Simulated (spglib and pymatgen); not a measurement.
Simulated powder pattern, Cu Kα1, λ = 1.54056 Å (kinematic, ideal powder, no thermal factors, no anomalous dispersion; the 14 strongest lines at most, above 1 %, up to 2θ = 90°):

| 2θ (°) | I/Imax (%) |
|---|---|
| 25.94 | 22 |
| 28.01 | 96 |
| 28.23 | 100 |
| 30.31 | 26 |
| 36.20 | 33 |
| 43.54 | 18 |
| 44.09 | 27 |
| 44.39 | 28 |
| 46.30 | 23 |
| 46.66 | 34 |
| 47.50 | 23 |
| 47.81 | 64 |
| 48.33 | 27 |
| 67.17 | 15 |

Q: Pick the candidate that matches the pattern.
(A) Si2Ru, Cmce (No. 64), a = 10.1422 Å, b = 8.0731 Å, c = 8.1772 Å, α = β = γ = 90.00°
(B) SiO2, P2₁2₁2₁ (No. 19), a = 6.8758 Å, b = 7.0117 Å, c = 7.0126 Å, α = β = γ = 90.00°
(C) Sn3Ru2, P-4c2 (No. 116), a = b = 6.2045 Å, c = 9.9778 Å, α = β = γ = 90.00°
(D) Si5Rh4, P2₁/m (No. 11), a = 5.9420 Å, b = 3.5298 Å, c = 12.3426 Å, α = γ = 90.00°, β = 100.12°

A: A, Si2Ru, Cmce (No. 64), a = 10.1422 Å, b = 8.0731 Å, c = 8.1772 Å, α = β = γ = 90.00°

Other candidates: Si5Rh4, DFT-relaxed, Materials Project mp-568792; SiO2, DFT-relaxed, Materials Project mp-556961; Sn3Ru2, DFT-relaxed, Materials Project mp-680677.

Structure: Materials Project mp-569815, relaxed with DFT. Analysis: spglib and pymatgen, 0.01 Å.
